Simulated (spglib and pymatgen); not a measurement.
A powder of K$_{2}$Zr(SiO$_{3}$)$_{3}$ is hexagonal.

Simulated powder pattern, Fe Kα, λ = 1.93735 Å (kinematic, ideal powder, no thermal factors, no anomalous dispersion; the 18 strongest lines at most, above 1 %, up to 2θ = 90°):

| 2θ (°) | I/Imax (%) |
|---|---|
| 18.31 | 42 |
| 21.27 | 11 |
| 28.42 | 47 |
| 31.99 | 27 |
| 33.84 | 19 |
| 37.61 | 37 |
| 38.74 | 25 |
| 38.90 | 100 |
| 51.09 | 14 |
| 55.35 | 10 |
| 57.02 | 16 |
| 58.80 | 12 |
| 61.68 | 21 |
| 66.89 | 7.9 |
| 68.53 | 24 |
| 71.18 | 8.6 |
| 71.31 | 7.5 |
| 79.36 | 7.7 |

Question: What lattice and cell parameters give these lines?

Answer: Centring P, a = 7.030 Å, b = 7.030 Å, c = 10.364 Å, α = 90.00°, β = 90.00°, γ = 120.00°. Lines: 18.31° (1 0 -1 0), 21.27° (1 0 -1 1), 28.42° (1 0 -1 2), 31.99° (1 1 -2 0), 33.84° (1 1 -2 1), 37.61° (1 0 -1 3), 38.74° (2 0 -2 1), 38.90° (1 1 -2 2), 51.09° (1 2 -3 1)+(2 1 -3 1), 55.35° (1 1 -2 4), 57.02° (3 0 -3 0), 58.80° (2 0 -2 4), 61.68° (3 0 -3 2), 66.89° (2 2 -4 0), 68.53° (1 2 -3 4)+(2 1 -3 4), 71.18° (2 2 -4 2), 71.31° (1 0 -1 6), 79.36° (3 1 -4 3)+(1 3 -4 3). The structure behind the pattern has space group P6₃/m (No. 176); the lines alone need not fix it.

Coordinates from mp-6600 of the Materials Project (computed, not measured). Worked out with spglib and pymatgen to 0.01 Å.
